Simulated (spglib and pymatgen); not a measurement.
ErInPd structure problem

```yaml
crystal:
  lattice:
    - [7.66277, 0.00000, 0.00000]
    - [-3.83138, 6.63615, 0.00000]
    - [0.00000, 0.00000, 3.75659]
  atoms:
    - { symbol: Er, position: [0.40656, 0.00000, 0.50000] }
    - { symbol: Er, position: [0.59344, 0.59344, 0.50000] }
    - { symbol: Er, position: [0.00000, 0.40656, 0.50000] }
    - { symbol: In, position: [0.26196, 0.26196, 0.00000] }
    - { symbol: In, position: [0.00000, 0.73804, 0.00000] }
    - { symbol: In, position: [0.73804, 0.00000, 0.00000] }
    - { symbol: Pd, position: [0.00000, 0.00000, 0.50000] }
    - { symbol: Pd, position: [0.66667, 0.33333, 0.00000] }
    - { symbol: Pd, position: [0.33333, 0.66667, 0.00000] }
```

### Question
Compute the reciprocal basis b1, b2, b3 (a_i·b_j = 2π δ_ij).

### Answer
rows in 1/Å:
```
0.8200  0.4734  0.0000
0.0000  0.9468  0.0000
0.0000  0.0000  1.6726
```

Zone volume 1.299 Å⁻³.

### Question
Reduce the Γ-centred 12×12×12 Monkhorst–Pack mesh by symmetry and time reversal: how many points are left?

### Answer
133 of 1728.

### Question
Which high-symmetry points and path would a band plot use?

### Answer
One answer among several that fit: the path of Hinuma et al. (seekpath, lattice type hP2): Γ–M, M–K, K–Γ, Γ–A, A–L, L–H, H–A, L–M, H–K.

```json
[
 {"point": "Γ", "k1": "0.0000", "k2": "0.0000", "k3": "0.0000"},
 {"point": "M", "k1": "0.5000", "k2": "0.0000", "k3": "0.0000"},
 {"point": "K", "k1": "0.3333", "k2": "0.3333", "k3": "0.0000"},
 {"point": "A", "k1": "0.0000", "k2": "0.0000", "k3": "0.5000"},
 {"point": "L", "k1": "0.5000", "k2": "0.0000", "k3": "0.5000"},
 {"point": "H", "k1": "0.3333", "k2": "0.3333", "k3": "0.5000"}
]
```

Coordinates from mp-4508 of the Materials Project (computed, not measured). Analysis: spglib and pymatgen, 0.01 Å.
